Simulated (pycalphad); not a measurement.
Source of the numbers: pycalphad with the COST 507 light-alloy database (1999); pressure 1 atm. The database dates from 1999; later assessments differ in places, in temperatures and in the compounds included. Diffusion is slow at the low end, where real alloys seldom reach equilibrium.

Task: How does the equilibrium phase assembly of Ni-5.037Cu (wt.%) change on cooling from 1900 K to 500 K?

Result: 
```json
[
 {"T (K)": "1714.3", "phases above": "liquid", "phases below": "fcc + liquid"},
 {"T (K)": "1710.4", "phases above": "fcc + liquid", "phases below": "fcc"}
]
```
Changes were sought between steps of 25 K, so a narrower field can be missed.
